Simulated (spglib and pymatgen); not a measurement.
# YNiB₄: a form to analyse

An unreduced description of a crystal follows.

```
YNiB4
1.0
   -2.94060    -4.12427    -4.58232
    9.53665    -4.13882    -2.39483
    6.14617    -1.87418     3.95201
B Ni Y
16 4 4
Cartesian
  3.78430  -2.87251   1.38936
 11.00348  -5.82827   0.80482
  7.60216  -2.88075   2.04223
 12.56311  -6.50513   0.41317
  0.50058  -3.40863  -1.56307
  9.62969  -5.40936  -0.07853
  9.17902  -5.47321  -1.76280
  1.95984  -2.51745  -1.17827
 12.46274  -4.93709   1.18962
  9.18388  -3.93725  -0.91869
  0.40021  -1.84058  -0.78662
  3.77944  -4.40847   0.54525
  4.73484  -2.00641   0.19854
  3.33363  -2.93636  -0.29492
  5.36117  -5.46497  -2.41568
  8.22848  -6.33931  -0.57199
  5.70619  -3.65489   1.26493
  5.07591  -3.74420  -1.09063
  7.88741  -4.60152   0.71718
  7.25713  -4.69083  -1.63837
 10.61754  -7.83235  -1.15463
 -0.59482  -4.63764  -3.80114
  7.39552  -7.26970  -3.07659
  2.62720  -5.20029  -1.87918
```

Problem. Find the space group, the conventional cell and the occupied Wyckoff positions.

Solution. Tetragonal, point group 4/mmm, Pearson symbol tI48; the primitive cell holds 24 atoms. Sites, in one of the equivalent choices of origin:

Space group I4/mmm (No. 139); a = b = 7.5436 Å, c = 8.5326 Å, α = β = γ = 90.00°

```tsv
atom	site	symmetry	x	y	z
Y	4e	4mm	0.0000	0.0000	0.2024
Y	4d	-4m2	0.0000	0.5000	0.2500
Ni	8j	m2m.	0.0000	0.2287	0.5000
B	16l	m..	0.1118	0.2753	0.0000
B	16m	..m	0.2667	0.2667	0.1528
```

The structure is the DFT-relaxed one (GGA, GGA+U or r2SCAN) of Materials Project entry mp-1190178. By spglib and pymatgen, symprec 0.01 Å.
